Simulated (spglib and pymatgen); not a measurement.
SnSO$_{4}$ structure problem

```yaml
crystal:
  lattice:
    - [5.15943, 0.00000, 0.00000]
    - [-0.73431, 7.37154, 0.00000]
    - [-0.18595, -1.72749, 10.52210]
  atoms:
    - { symbol: Sn, position: [0.28980, 0.27480, 0.14290] }
    - { symbol: Sn, position: [0.71020, 0.72520, 0.85710] }
    - { symbol: Sn, position: [0.30420, 0.29920, 0.63700] }
    - { symbol: Sn, position: [0.69580, 0.70080, 0.36300] }
    - { symbol: S, position: [0.21250, 0.77180, 0.08230] }
    - { symbol: S, position: [0.78750, 0.22820, 0.91770] }
    - { symbol: S, position: [0.75070, 0.18570, 0.40790] }
    - { symbol: S, position: [0.24930, 0.81430, 0.59210] }
    - { symbol: O, position: [0.15210, 0.73870, 0.70290] }
    - { symbol: O, position: [0.84790, 0.26130, 0.29710] }
    - { symbol: O, position: [0.31360, 0.96930, 0.11540] }
    - { symbol: O, position: [0.68640, 0.03070, 0.88460] }
    - { symbol: O, position: [0.46560, 0.70350, 0.53900] }
    - { symbol: O, position: [0.53440, 0.29650, 0.46100] }
    - { symbol: O, position: [0.95560, 0.19590, 0.50940] }
    - { symbol: O, position: [0.04440, 0.80410, 0.49060] }
    - { symbol: O, position: [0.35550, 0.68330, 0.97180] }
    - { symbol: O, position: [0.64450, 0.31670, 0.02820] }
    - { symbol: O, position: [0.75930, 0.32420, 0.80800] }
    - { symbol: O, position: [0.24070, 0.67580, 0.19200] }
    - { symbol: O, position: [0.36470, 0.00940, 0.62940] }
    - { symbol: O, position: [0.63530, 0.99060, 0.37060] }
    - { symbol: O, position: [0.07300, 0.24340, 0.95620] }
    - { symbol: O, position: [0.92700, 0.75660, 0.04380] }
```

**Question.** Give the reciprocal lattice vectors (with 2π) and the volume of the Brillouin zone.

**Answer.** rows in 1/Å:
```
1.2178  0.1213  0.0414
0.0000  0.8524  0.1399
0.0000  0.0000  0.5971
```

Zone volume 0.6198 Å⁻³.

**Question.** How many irreducible k-points remain of a Γ-centred 5×3×2 mesh, with time reversal?

**Answer.** 16 of 30.

The structure is the DFT-relaxed one (GGA, GGA+U or r2SCAN) of Materials Project entry mp-645740. By spglib and pymatgen, symprec 0.01 Å.
